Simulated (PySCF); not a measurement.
Gas-phase reaction: SiI₄ + SiBr₄ ⇌ 2 SiI₂ + 2 Br₂

Energies from PySCF, thermal terms from the rigid-rotor harmonic-oscillator model, ideal gas at 1 bar. † marks an energy on the PBE0/def2-TZVP geometry and frequencies; other levels use their own. CCSD(T) freezes the core. All species are closed-shell singlets. B3LYP is the form with VWN-RPA correlation. I: scalar-relativistic def2 core potential, no spin-orbit coupling. Br: all electrons, no relativistic terms. CCSD(T) isn't extrapolated to the basis-set limit. The harmonic model lacks anharmonicity and excited electronic states, which grow with temperature; levels with a mode under 35 cm⁻¹ are left out. Soft modes under 120 cm⁻¹ make the harmonic entropy rough for SiI₄, SiBr₄, SiI₂.

ΔH° and ΔS° at 298 K: B3LYP/def2-TZVP† 678 kJ, 339 J/K; CCSD(T)/def2-SVP† 740 kJ, 339 J/K; HF/def2-TZVP† 755 kJ, 339 J/K; PBE/def2-SVP 698 kJ, 338 J/K.

**Question.** With the heat capacities included, give log10 K (1 bar) at 500, 800, 1000, 1400, 1800 K from B3LYP/def2-TZVP†, CCSD(T)/def2-SVP†, HF/def2-TZVP†, PBE/def2-SVP.

**Answer.** 
| T (K) | B3LYP/def2-TZVP† | CCSD(T)/def2-SVP† | HF/def2-TZVP† | PBE/def2-SVP |
|---|---|---|---|---|
| 500 | -53.2 | -59.6 | -61.2 | -55.3 |
| 800 | -26.9 | -30.9 | -31.9 | -28.3 |
| 1000 | -18.2 | -21.4 | -22.2 | -19.3 |
| 1400 | -8.4 | -10.7 | -11.3 | -9.2 |
| 1800 | -3.0 | -4.8 | -5.3 | -3.7 |
